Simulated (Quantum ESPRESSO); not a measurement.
# 4H-SiC(11-20), H on both faces: a series in the number of layers, part 8 of 11

Aim: how the results for 4H-SiC(11-20), H on both faces change with the number of layers.

Quantum ESPRESSO 7.5; plane-wave DFT, PBE, GBRV ultrasoft pseudopotentials.

So far. Step 10 (Band structure, 2 layers): Along this path the valence top lies at Γ and the conduction bottom at Γ. Step 11 (Relaxing the ions, 3 layers): The relaxation lowers the energy by 6 meV an atom.

**12. Ground state, 3 layers**

File m1.f0.in:

```
&control
  prefix = 'm1.f0'
  outdir = './out'
  pseudo_dir = './pseudo'
  calculation = 'scf'
  tprnfor = .true.
  tefield = .true.
  dipfield = .true.
/
&system
  ibrav = 0
  nat = 40
  ntyp = 3
  ecutwfc = 40
  ecutrho = 200
  occupations = 'smearing'
  smearing = 'fd'
  degauss = 0.002
  edir = 3
  emaxpos = 0.97
  eopreg = 0.04
  eamp = 0.0
  nbnd = 60
/
&electrons
  conv_thr = 1e-09
  mixing_beta = 0.4
  electron_maxstep = 120
  mixing_mode = 'plain'
/
ATOMIC_SPECIES
  H   1.0080  h_pbe_v1.4.uspp.F.UPF
  Si  28.0850  si_pbe_v1.uspp.F.UPF
  C   12.0110  c_pbe_v1.2.uspp.F.UPF
CELL_PARAMETERS angstrom
  5.35750969300000 0.00000000000000 0.00000000000000
  0.00000000000000 10.12656324000000 0.00000000000000
  0.00000000000000 0.00000000000000 21.48517434695025
ATOMIC_POSITIONS crystal
  H   0.873008418600 0.954793947200 0.370676806800
  H   0.460774476800 0.204219382600 0.370669214900
  H   0.793658248000 0.454793947200 0.370676806800
  H   0.205892189900 0.704219382600 0.370669214900
  H   0.907492497600 0.223229012700 0.387181376000
  H   0.241624898200 0.470017411000 0.386968794900
  H   0.759174169000 0.723229012700 0.387181376000
  H   0.425041768500 0.970017411000 0.386968794900
  Si  0.002004769600 0.001169832200 0.428766521600
  Si  0.331717734300 0.250662353500 0.428847155800
  Si  0.664661897100 0.501169832200 0.428766521600
  Si  0.334948932300 0.750662353500 0.428847155800
  C   0.003034116500 0.187093237400 0.429479598700
  C   0.337149122400 0.435638080600 0.429704423500
  C   0.663632550200 0.687093237400 0.429479598700
  C   0.329517544200 0.935638080600 0.429704423500
  Si  0.502514170700 0.000128601400 0.500000000000
  Si  0.831665244800 0.250616888800 0.500000000000
  Si  0.164152496000 0.500128601400 0.500000000000
  Si  0.835001421800 0.750616888800 0.500000000000
  C   0.500768554700 0.187400532200 0.500000000000
  C   0.832754618500 0.437046428200 0.500000000000
  C   0.165898112000 0.687400532200 0.500000000000
  C   0.833912048100 0.937046428200 0.500000000000
  Si  0.002004769600 0.001169832200 0.571233478400
  Si  0.331717734300 0.250662353500 0.571152844200
  Si  0.664661897100 0.501169832200 0.571233478400
  Si  0.334948932300 0.750662353500 0.571152844200
  C   0.003034116500 0.187093237400 0.570520401300
  C   0.337149122400 0.435638080600 0.570295576500
  C   0.663632550200 0.687093237400 0.570520401300
  C   0.329517544200 0.935638080600 0.570295576500
  H   0.907492497600 0.223229012700 0.612818624000
  H   0.241624898200 0.470017411000 0.613031205100
  H   0.759174169000 0.723229012700 0.612818624000
  H   0.425041768500 0.970017411000 0.613031205100
  H   0.873008418600 0.954793947200 0.629323193200
  H   0.460774476800 0.204219382600 0.629330785100
  H   0.793658248000 0.454793947200 0.629323193200
  H   0.205892189900 0.704219382600 0.629330785100
K_POINTS automatic
  4 2 1 0 0 0
```

Started as:

```
$ OMP_NUM_THREADS=1 mpirun -n 4 pw.x -nk 1 -in m1.f0.in > m1.f0.out
```

The program printed:

```text
[banner, memory and clock lines left out]
Program PWSCF v.7.5 starts
[...]
number of electrons       =       112.00
     number of Kohn-Sham states=           60
     kinetic-energy cutoff     =      40.0000  Ry
     charge density cutoff     =     200.0000  Ry
[...]
number of k points=     6  Fermi-Dirac smearing, width (Ry)=  0.0020
[...]
Dense  grid:   375629 G-vectors     FFT dimensions: (  45,  90, 192)
[...]
negative rho (up, down):  3.600E-03 0.000E+00
[...]
Starting wfcs are  112 randomized atomic wfcs
[...]
negative rho (up, down):  3.151E-03 0.000E+00
[...]
estimated scf accuracy    <       6.47140654 Ry
[...]
negative rho (up, down):  3.518E-03 0.000E+00
[...]
estimated scf accuracy    <       0.44244364 Ry
[...]
negative rho (up, down):  4.063E-03 0.000E+00
[...]
estimated scf accuracy    <       0.11192373 Ry
[...]
negative rho (up, down):  4.339E-03 0.000E+00
[...]
estimated scf accuracy    <       0.00634354 Ry
[...]
negative rho (up, down):  4.442E-03 0.000E+00
[...]
estimated scf accuracy    <       0.00046779 Ry
[...]
negative rho (up, down):  4.496E-03 0.000E+00
[...]
estimated scf accuracy    <       0.00004875 Ry
[...]
negative rho (up, down):  4.534E-03 0.000E+00
[...]
estimated scf accuracy    <       0.00001044 Ry
[...]
negative rho (up, down):  4.556E-03 0.000E+00
[...]
estimated scf accuracy    <       0.00000118 Ry
[...]
negative rho (up, down):  4.570E-03 0.000E+00
[...]
estimated scf accuracy    <       0.00000035 Ry
[...]
negative rho (up, down):  4.578E-03 0.000E+00
[...]
estimated scf accuracy    <       0.00000005 Ry
[...]
negative rho (up, down):  4.583E-03 0.000E+00
[...]
estimated scf accuracy    <       0.00000001 Ry
[...]
negative rho (up, down):  4.587E-03 0.000E+00
[...]
Total length         38.9771 bohr
[...]
estimated scf accuracy    <       0.00000001 Ry
[...]
negative rho (up, down):  4.591E-03 0.000E+00
[...]
Computed dipole along edir(3) :
        Dipole               -0.0000 Ry au,         -0.0000 Debye
        Dipole field         -0.0000 Ry au,
        Potential amp.        0.0000 Ry
        Total length         38.9771 bohr
[...]
the Fermi energy is     0.7564 ev
!    total energy              =    -272.09347108 Ry
     estimated scf accuracy    <          6.7E-10 Ry
     smearing contrib. (-TS)   =      -0.00000000 Ry
     internal energy E=F+TS    =    -272.09347108 Ry
[...]
one-electron contribution =   -3018.02667483 Ry
     hartree contribution      =    1534.35752786 Ry
     xc contribution           =    -108.23956786 Ry
     ewald contribution        =    1319.81524375 Ry
     electric field correction =       0.00000000 Ry
     convergence has been achieved in  13 iterations
     negative rho (up, down):  4.591E-03 0.000E+00
[...]
Total force =     0.001643     Total SCF correction =     0.000048
[...]
```

It took 4.7 min on 4 MPI ranks of Arm Neoverse N1, shared host; peak memory 1.9 GiB; 19 min of CPU time.

Read from the output:

| Quantity | Value |
| --- | --- |
| Fermi energy | 0.7564 eV |
| dipole along the normal | 0 e·Å |
| valence top, on the run's zero | -2.145 eV |
| conduction bottom, on the run's zero | 1.568 eV |
| gap by band count | 3.713 eV |

**13. Ground state, 3 layers: field 0.1 V/Å**

m1.f1.in is the input of step 12 with these lines changed:

```diff
@@ -1,3 +1,3 @@
 &control
-  prefix = 'm1.f0'
+  prefix = 'm1.f1'
   outdir = './out'
@@ -21,3 +21,3 @@
   eopreg = 0.04
-  eamp = 0.0
+  eamp = 0.00194469
   nbnd = 60
@@ -29,2 +29,3 @@
   mixing_mode = 'plain'
+  startingpot = 'file'
 /
```

Started as:

```
$ cp -r out/m1.f0.save out/m1.f1.save
$ OMP_NUM_THREADS=1 mpirun -n 4 pw.x -nk 1 -in m1.f1.in > m1.f1.out
```

The program printed:

```text
[banner, memory and clock lines left out]
Program PWSCF v.7.5 starts
[...]
number of electrons       =       112.00
     number of Kohn-Sham states=           60
     kinetic-energy cutoff     =      40.0000  Ry
     charge density cutoff     =     200.0000  Ry
[...]
number of k points=     6  Fermi-Dirac smearing, width (Ry)=  0.0020
[...]
Dense  grid:   375629 G-vectors     FFT dimensions: (  45,  90, 192)
[...]
The initial density is read from file :
[...]
negative rho (up, down):  4.591E-03 0.000E+00
[...]
Starting wfcs are  112 randomized atomic wfcs
[...]
negative rho (up, down):  4.594E-03 0.000E+00
[...]
estimated scf accuracy    <       0.01165676 Ry
[...]
negative rho (up, down):  4.595E-03 0.000E+00
[...]
estimated scf accuracy    <       0.01218454 Ry
[...]
negative rho (up, down):  4.595E-03 0.000E+00
[...]
estimated scf accuracy    <       0.00011035 Ry
[...]
negative rho (up, down):  4.592E-03 0.000E+00
[...]
estimated scf accuracy    <       0.00003049 Ry
[...]
negative rho (up, down):  4.592E-03 0.000E+00
[...]
estimated scf accuracy    <       0.00000222 Ry
[...]
negative rho (up, down):  4.591E-03 0.000E+00
[...]
estimated scf accuracy    <       0.00000203 Ry
[...]
negative rho (up, down):  4.590E-03 0.000E+00
[...]
estimated scf accuracy    <       0.00000001 Ry
[...]
negative rho (up, down):  4.590E-03 0.000E+00
[...]
estimated scf accuracy    <       0.00000022 Ry
[...]
negative rho (up, down):  4.590E-03 0.000E+00
[...]
Computed dipole along edir(3) :
        Dipole                0.3054 Ry au,          0.7763 Debye
        Dipole field          0.0005 Ry au,
        E field amplitude [Ha a.u.]:  1.9447E-03
        Potential amp.        0.1136 Ry
        Total length         38.9771 bohr
[...]
the Fermi energy is     0.5190 ev
!    total energy              =    -272.09406518 Ry
     estimated scf accuracy    <          4.7E-10 Ry
     smearing contrib. (-TS)   =       0.00000000 Ry
     internal energy E=F+TS    =    -272.09406518 Ry
[...]
one-electron contribution =   -3018.02335527 Ry
     hartree contribution      =    1534.35451649 Ry
     xc contribution           =    -108.23943132 Ry
     ewald contribution        =    1319.81524375 Ry
     electric field correction =      -0.00103883 Ry
     convergence has been achieved in   9 iterations
     negative rho (up, down):  4.590E-03 0.000E+00
[...]
Total force =     0.007961     Total SCF correction =     0.000037
[...]
```

Wall time 4.1 min (4 MPI ranks); peak memory 1.9 GiB.

Numbers from this step:

| Property | Result |
| --- | --- |
| free energy | -3702.0284 eV |
| Fermi energy | 0.519 eV |
| dipole along the normal | 0.1616 e·Å |
| valence top, on the run's zero | -2.129 eV |
| conduction bottom, on the run's zero | 1.583 eV |
| gap by band count | 3.712 eV |

(Part 8 of 11 ends here.)

[Logs are printed without paths, hosts, clocks, repeated set-up lines and the standing remarks that a program may print on its own settings, such as how far it seeks lower states.]

[Hosts, paths, dates, database ids (printed as entryN), source tags and the programs' standing remarks are cut or masked in the printed files.]

[Maps of the electrostatic potential energy from the unnamed code leave out the sawtooth potential of an applied field or a dipole correction, so their vacuum need not be flat; planar profiles and work functions include it.]
